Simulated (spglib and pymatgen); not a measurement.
# LaEuAl$_{4}$ in F-43m

Space group F-43m (No. 216); a = b = c = 8.0848 Å, α = β = γ = 90.00°

| atom | site | symmetry | x | y | z |
|---|---|---|---|---|---|
| La | 4d | -43m | 0.7500 | 0.7500 | 0.7500 |
| Eu | 4b | -43m | 0.5000 | 0.5000 | 0.5000 |
| Al | 16e | .3m | 0.1250 | 0.1250 | 0.1250 |

Question: What layers does a cut along (110) meet, and what is the surface unit cell?

Answer: Surface mesh 5.717 Å × 8.085 Å, angle 90.0°, area 46.22 Å². The stacking repeats (up to a lateral shift) every 2.858 Å. Layers (atoms within 0.1 Å grouped), per mesh:

```tsv
layer	height (Å)	atoms	gap to next (Å)
1	0.00	Al2	1.43
2	1.43	Al2 Eu La	1.43
```

The structure is the DFT-relaxed one (GGA, GGA+U or r2SCAN) of Materials Project entry mp-1223023. Worked out with spglib and pymatgen to 0.01 Å.
